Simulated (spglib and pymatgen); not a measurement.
Total pair distribution g(r) of the ideal crystal, all pairs weighted alike, broadened by a Gaussian of σ = 0.08 Å:

(r (Å), g(r)): (1.9, 0.00); (2.0, 0.03); (2.1, 0.66); (2.2, 2.98); (2.3, 3.28); (2.4, 1.04); (2.5, 0.86); (2.6, 1.02); (2.7, 0.32); (2.8, 0.17); (2.9, 0.31); (3.0, 0.30); (3.1, 0.98); (3.2, 1.32); (3.3, 0.49); (3.4, 0.18); (3.5, 0.59); (3.6, 1.28); (3.7, 2.11); (3.8, 2.73); (3.9, 2.15); (4.0, 1.46); (4.1, 1.03); (4.2, 0.94); (4.3, 1.21); (4.4, 1.05); (4.5, 0.58); (4.6, 0.27); (4.7, 0.69); (4.8, 1.58); (4.9, 1.72); (5.0, 0.74); (5.1, 0.14); (5.2, 0.17); (5.3, 0.42); (5.4, 0.72); (5.5, 0.58); (5.6, 0.49); (5.7, 1.12); (5.8, 1.70); (5.9, 1.37); (6.0, 1.03)

To which candidate does the pair distribution belong?
A. Na2CuSbS3, P2₁/c (No. 14), a = 5.8554 Å, b = 16.9359 Å, c = 6.9936 Å, α = γ = 90.00°, β = 117.29°
B. La2CuSbS5, Ima2 (No. 46), a = 13.3124 Å, b = 7.5645 Å, c = 7.6798 Å, α = β = γ = 90.00°
C. Cu9Sb(AsS6)2, I-42m (No. 121), a = b = 5.3458 Å, c = 32.0472 Å, α = β = γ = 90.00°
D. CuNiSbS3, P2₁2₁2₁ (No. 19), a = 4.8931 Å, b = 7.4877 Å, c = 12.4446 Å, α = β = γ = 90.00°

D, CuNiSbS3, P2₁2₁2₁ (No. 19), a = 4.8931 Å, b = 7.4877 Å, c = 12.4446 Å, α = β = γ = 90.00°

Other candidates: Cu9Sb(AsS6)2, DFT-relaxed, Materials Project mp-1225890; La2CuSbS5, DFT-relaxed, Materials Project mp-1105298; Na2CuSbS3, DFT-relaxed, Materials Project mp-555871.

Coordinates from mp-1191203 of the Materials Project (computed, not measured). By spglib and pymatgen, symprec 0.01 Å.
